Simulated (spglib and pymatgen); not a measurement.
Space group P2₁/c (No. 14); a = 4.7219 Å, b = 12.0229 Å, c = 8.9001 Å, α = γ = 90.00°, β = 120.87°

```
atom  site  symmetry       x       y       z
----  ----  --------  ------  ------  ------
Si      4e         1  0.3752  0.3508  0.1536
P       4e         1  0.7746  0.1978  0.0525
P       4e         1  0.1020  0.0182  0.3033
O       4e         1  0.6802  0.2642  0.1635
O       4e         1  0.0931  0.2377  0.0695
O       4e         1  0.4925  0.3121  0.3674
O       4e         1  0.8348  0.0741  0.1261
O       4e         1  0.6586  0.4638  0.2392
O       4e         1  0.0678  0.4358  0.1437
O       4e         1  0.2623  0.1099  0.4374
```

Question: Expand the sites to the full conventional cell.

Answer: 40 atoms, in fractional coordinates:

```
atom       x       y       z
----  ------  ------  ------
Si    0.3752  0.1492  0.6536
Si    0.3752  0.3508  0.1536
Si    0.6248  0.6492  0.8464
Si    0.6248  0.8508  0.3464
P     0.2254  0.6978  0.4475
P     0.2254  0.8022  0.9475
P     0.7746  0.1978  0.0525
P     0.7746  0.3022  0.5525
P     0.1020  0.0182  0.3033
P     0.1020  0.4818  0.8033
P     0.8980  0.5182  0.1967
P     0.8980  0.9818  0.6967
O     0.3198  0.7358  0.8365
O     0.3198  0.7642  0.3365
O     0.6802  0.2358  0.6635
O     0.6802  0.2642  0.1635
O     0.0931  0.2377  0.0695
O     0.0931  0.2623  0.5695
O     0.9069  0.7377  0.4305
O     0.9069  0.7623  0.9305
O     0.4925  0.1879  0.8674
O     0.4925  0.3121  0.3674
O     0.5075  0.6879  0.6326
O     0.5075  0.8121  0.1326
O     0.1652  0.5741  0.3739
O     0.1652  0.9259  0.8739
O     0.8348  0.0741  0.1261
O     0.8348  0.4259  0.6261
O     0.3414  0.5362  0.7608
O     0.3414  0.9638  0.2608
O     0.6586  0.0362  0.7392
O     0.6586  0.4638  0.2392
O     0.0678  0.0642  0.6437
O     0.0678  0.4358  0.1437
O     0.9322  0.5642  0.8563
O     0.9322  0.9358  0.3563
O     0.2623  0.1099  0.4374
O     0.2623  0.3901  0.9374
O     0.7377  0.6099  0.0626
O     0.7377  0.8901  0.5626
```

The structure is the DFT-relaxed one (GGA, GGA+U or r2SCAN) of Materials Project entry mp-18157. By spglib and pymatgen, symprec 0.01 Å.
